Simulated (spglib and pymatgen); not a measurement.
## TbZnSi: a form to analyse

A powder of TbZnSi is hexagonal.

Simulated powder pattern, Cu Kα, λ = 1.54184 Å (kinematic, ideal powder, no thermal factors, no anomalous dispersion; the 18 strongest lines at most, above 1 %, up to 2θ = 90°):

```csv
2θ (°),I/Imax (%)
21.80,3.3
25.17,29
33.53,100
44.34,34
44.44,11
49.93,2.7
51.67,4.4
51.75,8.8
56.72,22
64.58,22
70.40,3.5
70.47,3.5
74.70,19
74.84,9.5
81.63,5.6
87.17,4.2
```

**Question.** What lattice and cell parameters give these lines?

**Answer.** Centring P, a = 4.0857 Å, b = 4.0857 Å, c = 4.0774 Å, α = 90.00°, β = 90.00°, γ = 120.00°. Lines: 21.80° (0001), 25.17° (1 0 -1 0), 33.53° (1 0 -1 1), 44.34° (1 1 -2 0), 44.44° (0002), 49.93° (1 1 -2 1), 51.67° (2 0 -2 0), 51.75° (1 0 -1 2), 56.72° (2 0 -2 1), 64.58° (1 1 -2 2), 70.40° (2 1 -3 0), 70.47° (2 0 -2 2), 74.70° (2 1 -3 1), 74.84° (1 0 -1 3), 81.63° (3 0 -3 0), 87.17° (2 1 -3 2). The structure behind the pattern has space group P-6m2 (No. 187); the lines alone need not fix it.

The structure is the DFT-relaxed one (GGA, GGA+U or r2SCAN) of Materials Project entry mp-1217402. Worked out with spglib and pymatgen to 0.01 Å.
